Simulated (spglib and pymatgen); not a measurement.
Space group P2₁ (No. 4); a = 6.074 Å, b = 5.726 Å, c = 8.241 Å, α = γ = 90.00°, β = 102.26°

| atom | site | symmetry | x | y | z |
|---|---|---|---|---|---|
| Gd | 2a | 1 | 0.3423 | 0.8005 | 0.3125 |
| Hf | 2a | 1 | 0.8107 | 0.2911 | 0.2248 |
| F | 2a | 1 | 0.4500 | 0.1133 | 0.4743 |
| F | 2a | 1 | 0.0654 | 0.0715 | 0.2283 |
| F | 2a | 1 | 0.0376 | 0.5472 | 0.2391 |
| F | 2a | 1 | 0.4513 | 0.0040 | 0.7882 |
| F | 2a | 1 | 0.2424 | 0.7997 | 0.0209 |
| F | 2a | 1 | 0.1356 | 0.7906 | 0.5282 |
| F | 2a | 1 | 0.6188 | 0.0056 | 0.2145 |

Task: With the formal charges Gd +3, Hf +4, F -1, give the electrostatic site potentials and the Ewald energy per formula unit.

Result: Ewald energy -159.14 eV per GdHfF7 (-15355 kJ/mol). Potentials: Gd (2a) -27.92 V, Hf (2a) -36.69 V, F (2a at 0.450, 0.113, 0.474) 10.96 V, F (2a at 0.065, 0.071, 0.228) 12.87 V, F (2a at 0.038, 0.547, 0.239) 12.86 V, F (2a at 0.451, 0.004, 0.788) 12.92 V, F (2a at 0.242, 0.800, 0.021) 12.44 V, F (2a at 0.136, 0.791, 0.528) 12.85 V, F (2a at 0.619, 0.006, 0.215) 12.89 V (zero of potential: the cell average). This is the point-charge term alone, without repulsion, polarisation or covalency.

Structure: Materials Project mp-1212387, relaxed with DFT. By spglib and pymatgen, symprec 0.01 Å.
